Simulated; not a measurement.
**Input and output of a self-consistent single point for a (001) slab of Ru (cut from a parent of space group no. 194; 4 atoms in the cell) (unnamed code)**

Computed with PBE, PAW files (plane waves; the unnamed code).

The input file:

Input for the unnamed code:
```yaml
crystal:
  lattice:
    - [2.70187000, 0.00000000, 0.00000000]
    - [-1.35093500, 2.33988800, 0.00000000]
    - [0.00000000, 0.00000000, 20.40070100]
  atoms:
    - { symbol: Ru, position: [0.66666700, 0.33333300, 0.34312500] }
    - { symbol: Ru, position: [0.33333300, 0.66666700, 0.44771000] }
    - { symbol: Ru, position: [0.66666700, 0.33333300, 0.55229500] }
    - { symbol: Ru, position: [0.33333300, 0.66666700, 0.65687500] }
basis:
  ecutwfc: 30.9 Ry
kpoints:
  mp_grid: { grid: [13, 13, 1] }
hamiltonian:
  xc: pbe
  pseudopotentials: { paw: { folder: ./paw }, kind: paw }
scf:
  occupations: { method: fermi_dirac, width: 0.0073 Ry }
output:
  forces: true
  eigenvalues: true
  stress: true
```

Output (repeated stretches shortened):

```
WARN the atoms were moved onto the symmetric positions of the space group found under crystal.symmetry.tolerance 1.0e-5 (fractional …
WARN dft: RAYON_NUM_THREADS=1 ignored (pool sized by the plan → 1); use --threads N
Pseudopotentials: kind: paw
Pseudopotential: Ru, paw, valence charge 16
Crystal: 4 atoms, lattice volume = 128.975 Å³
Basis set: ecut = 420.4159175005146 eV, 2559 PW (Γ), exchange–correlation on 40×40×288 points (8 copies of the dense FFT grid, shifted against one another)
Bands: 39, of which v1, the nominal top of the filled ones, is band 32 counted from 1 (31 counted from 0)
Symmetry: 12 space group operations
Space group: P-3m1 (ITA 164), of the structure as read, at distance tolerance 5.1e-5 Å
k-points: 21 of 169
Initial density: superposition of atomic densities (neutral atoms: chi_scale 0, normalization atom)
Initial wavefunctions: pseudopotential atomic-orbital guess
Eigensolver: davidson
Functional: x = pbe(κ = 0.804, μ = 0.2195149727645171), c = pbe(β = 0.06672455060314922)
SCF iter   1: F=—  HF=-23515.445114 eV  |F-HF|=—  |Δ(HF+E_count)|=         —  Δρ=7.54e-2  dr2=1.05e1  ethr=3.10e-3  ⟨swp⟩=7.8  Hψ=3600  notcnv=0
all-band conjugate gradients solve this SCF's bands
preconditioner: auto → LDOS
SCF iter   2: F=—  HF=-23515.570812 eV  |F-HF|=—  |Δ(HF+E_count)|=   1.26e-1  Δρ=7.57e-2  dr2=9.69e0  ethr=3.10e-3  ⟨swp⟩=4.0  Hψ=2328  notcnv=0
SCF iter   3: F=—  HF=-23512.917189 eV  |F-HF|=—  |Δ(HF+E_count)|=    2.65e0  Δρ=7.03e-3  dr2=1.28e-1  ethr=3.10e-3  ⟨swp⟩=3.0  Hψ=2242  notcnv=0
SCF iter   4: F=—  HF=-23512.901774 eV  |F-HF|=—  |Δ(HF+E_count)|=   1.54e-2  Δρ=3.09e-3  dr2=2.77e-2  ethr=2.00e-4  ⟨swp⟩=3.2  Hψ=1757  notcnv=0
SCF iter   5: F=—  HF=-23512.897085 eV  |F-HF|=—  |Δ(HF+E_count)|=   4.69e-3  Δρ=8.76e-4  dr2=8.66e-4  ethr=4.33e-5  ⟨swp⟩=2.4  Hψ=1290  notcnv=0
SCF iter   6: F=—  HF=-23512.897641 eV  |F-HF|=—  |Δ(HF+E_count)|=   5.56e-4  Δρ=2.97e-4  dr2=1.90e-4  ethr=1.35e-6  ⟨swp⟩=2.8  Hψ=1534  notcnv=0
SCF iter   7: F=—  HF=-23512.897730 eV  |F-HF|=—  |Δ(HF+E_count)|=   8.91e-5  Δρ=7.72e-5  dr2=9.67e-6  ethr=2.97e-7  ⟨swp⟩=2.1  Hψ=1125  notcnv=0
SCF iter   8: F=—  HF=-23512.897706 eV  |F-HF|=—  |Δ(HF+E_count)|=   2.37e-5  Δρ=2.85e-5  dr2=1.77e-6  ethr=1.51e-8  ⟨swp⟩=2.9  Hψ=1686  notcnv=0
SCF iter   9: F=—  HF=-23512.897707 eV  |F-HF|=—  |Δ(HF+E_count)|=   3.34e-7  Δρ=9.72e-6  dr2=1.61e-7  ethr=2.76e-9  ⟨swp⟩=2.4  Hψ=1088  notcnv=0
SCF iter  10: F=-23512.897707 eV  HF=-23512.897707 eV  |F-HF|=1.73e-9  |Δ(HF+E_count)|=   1.61e-8  Δρ=1.86e-6  dr2=8.62e-9  ethr=1.56e-10  ⟨swp⟩=6.9  Hψ=3446  notcnv=0
SCF 1 converged in 10 iterations: F = -23512.897707 eV  dr2 = 8.62e-9
SCF converged after 10 iterations
Free energy (F): -23512.897707 eV
Harris-Foulkes:  -23512.897707 eV  (|F-HF|=1.73e-9)
Internal energy: -23512.739252 eV  (E = F + TS)
E sigma→0 (E₀):  -23512.818480 eV
Entropy (-TS):   -0.158454 eV (-39.614 meV/atom)
Fermi energy:    6.955149 eV
--- Per-component energies (eV) ---
  E_band       = -1260.683473
  E_kinetic    = 1834.590713
  E_local      = -74489.906677  (includes V_loc(G=0)·N_el)
  E_nonlocal   = 1653.883514
  E_hartree    = 35870.464640
  E_xc         = -676.357960
  E_vxc        = -854.900309  (∫ρ·V_xc dr)
  E_paw        = -14006.776144  (= ΣΔE_a)
  E_vpaw       = -1145.263226  (= ΣTr[D̂ρ^β])
  E_aug_tail   = 0.002517  (compensation charges beyond the density's cutoff)
  E_ewald      = 26301.360145
  E_smearing   = -0.158454  (= −TS)
  E_closure    = -0.000000  (closes the sum)
  Σ components = -23512.897707   (vs F -23512.897707, Δ=0.00e0)
--- Forces (eV/Å), atoms counted from 1 ---
  atom   1  Ru     0.00000000    -0.00000000     0.46106740
  atom   2  Ru     0.00000000    -0.00000000    -0.58322987
  atom   3  Ru    -0.00000000     0.00000000     0.58322987
  atom   4  Ru    -0.00000000     0.00000000    -0.46106740
  max |Σ_I F_I| component: 1.11e-16 eV/Å
--- Stress (GPa, compression-positive) ---
       -2.126083       0.000000       0.000000
        0.000000      -2.126083      -0.000000
        0.000000      -0.000000      -2.117796
  P = ⅓ Tr σ = -2.1233 GPa (-21.233 kbar)
  The stress holds the Pulay correction. Without it, at fixed plane waves, as pw.x and ABINIT print it: P = -2.2145 GPa
--- Band table (eV; the first three rows and the last of 21) ---
  k-point 0: bands = ["-66.2644", "-66.1595", "-65.7561", "-65.7545", "-36.6171", "-36.1559", "-35.8104", "-35.8104", "-35.7234", "-35.7234", "-35.6616", "-35.5357", "-35.3190", "-35.3190", "-35.3181", "-35.3181", "-0.5560", "0.6345", "1.0583", [...]
  k-point 1: bands = ["-66.2566", "-66.1544", "-65.7503", "-65.7488", "-36.6020", "-36.1590", "-35.8449", "-35.8233", "-35.7892", "-35.7321", "-35.6366", "-35.5425", "-35.3609", "-35.3580", "-35.3289", "-35.3279", "-0.3438", "0.8353", "1.2379", [...]
  k-point 2: bands = ["-66.2349", "-66.1402", "-65.7341", "-65.7329", "-36.5604", "-36.1845", "-35.9383", "-35.9105", "-35.8586", "-35.7566", "-35.6148", "-35.5690", "-35.4771", "-35.4559", "-35.3563", "-35.3549", "0.2297", "1.3402", "1.6616", [...]
  k-point 20: bands = ["-66.0902", "-66.0800", "-65.6417", "-65.6417", "-36.4655", "-36.4494", "-36.3591", "-36.1955", "-36.1197", "-36.0933", "-35.8394", "-35.8222", "-35.7363", "-35.7188", "-35.5980", "-35.5852", "1.6695", "2.2810", "2.4104", [...]
```

The run converged in 10 iterations.

The starting cell has typed, rounded lattice constants, without a prior relaxation at this level. The slab is cut from that crystal, and its faces are unrelaxed. Its lattice was rescaled by up to half a per cent. Spin polarisation is off.
